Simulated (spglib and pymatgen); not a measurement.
**LiAgF₂: one structure**

```
CELL_PARAMETERS angstrom
      1.53043     0.88360     6.32213
     -1.53043     0.88360     6.32213
      0.00000    -1.76719     6.32213
ATOMIC_POSITIONS crystal
  Li 0.50000 0.50000 0.50000
  Ag 0.00000 0.00000 0.00000
  F  0.11017 0.11017 0.11017
  F  0.88983 0.88983 0.88983
```

Question: Compute the reciprocal basis b1, b2, b3 (a_i·b_j = 2π δ_ij).

Answer: rows in 1/Å:
```
 2.0527   1.1852   0.3313
-2.0527   1.1852   0.3313
 0.0000  -2.3703   0.3313
```

Zone volume 4.836 Å⁻³.

Question: How many irreducible k-points remain of a Γ-centred 16×16×16 mesh, with time reversal?

Answer: 417 of 4096.

Coordinates from mp-1176792 of the Materials Project (computed, not measured). Worked out with spglib and pymatgen to 0.01 Å.
